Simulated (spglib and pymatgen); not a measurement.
An unreduced description of a crystal follows.

```
CELL_PARAMETERS angstrom
      5.22585     0.00000     8.42473
     -2.61293     4.52572     8.42473
      0.00000     0.00000     8.42473
ATOMIC_POSITIONS crystal
  Sc 0.97405 0.76686 0.39010
  Sc 0.64072 0.10020 0.89010
  Sc 0.97405 0.76686 0.01272
  Sc 0.64072 0.10020 0.51272
  Zn 0.47818 0.26273 0.20141
  Zn 0.13658 0.09193 0.21381
  Zn 0.30738 0.43353 0.95141
  Zn 0.64898 0.60433 0.18901
  Zn 0.30738 0.43353 0.45141
  Zn 0.96578 0.26273 0.71381
  Zn 0.13658 0.60433 0.70141
  Zn 0.47818 0.77513 0.68901
```

### Question
Reduce this cell to its standard setting and name the space group.

### Answer
Hexagonal, point group 6/mmm, Pearson symbol hP12; the primitive cell holds 12 atoms. Sites, in one of the equivalent choices of origin:

Space group P6₃/mmc (No. 194); a = b = 5.226 Å, c = 8.425 Å, α = β = 90.00°, γ = 120.00°

| atom | site | symmetry | x | y | z |
|---|---|---|---|---|---|
| Sc | 4f | 3m. | 0.6667 | 0.3333 | 0.0613 |
| Zn | 2a | -3m. | 0.0000 | 0.0000 | 0.0000 |
| Zn | 6h | mm2 | 0.1708 | 0.3416 | 0.2500 |

Structure: Materials Project mp-13503, relaxed with DFT. (spglib and pymatgen; tolerance 0.01 Å.)
